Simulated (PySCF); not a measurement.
Gas-phase reaction: TeO2 + 6 HF = TeF6 + 2 H + 2 H2O

Energies from PySCF (xtb for GFN2), thermal terms from the rigid-rotor harmonic-oscillator model, ideal gas at 1 bar. † marks an energy on the PBE0/def2-TZVP geometry and frequencies; other levels use their own. CCSD(T) freezes the core. Open shells (unrestricted): H (multiplicity 2); the rest are closed-shell singlets. GFN2 has no spin-polarisation term. Te: scalar-relativistic def2 core potential, no spin-orbit coupling. CCSD(T) isn't extrapolated to the basis-set limit. Warning, large T1 diagnostic: TeO2 (CCSD(T)/def2-SVP†).

```
level              ΔH°(298 K), kJ
-----------------  --------------
BLYP/def2-TZVP†        (withheld)
CCSD(T)/def2-SVP†             299
GFN2-xTB                       -7
PBE/def2-TZVP†         (withheld)
LDA/def2-TZVP†                185
```

Problem. Complete the blanks.

Solution. 
- BLYP/def2-TZVP†, ΔH°(298 K), kJ: 313
- PBE/def2-TZVP†, ΔH°(298 K), kJ: 246
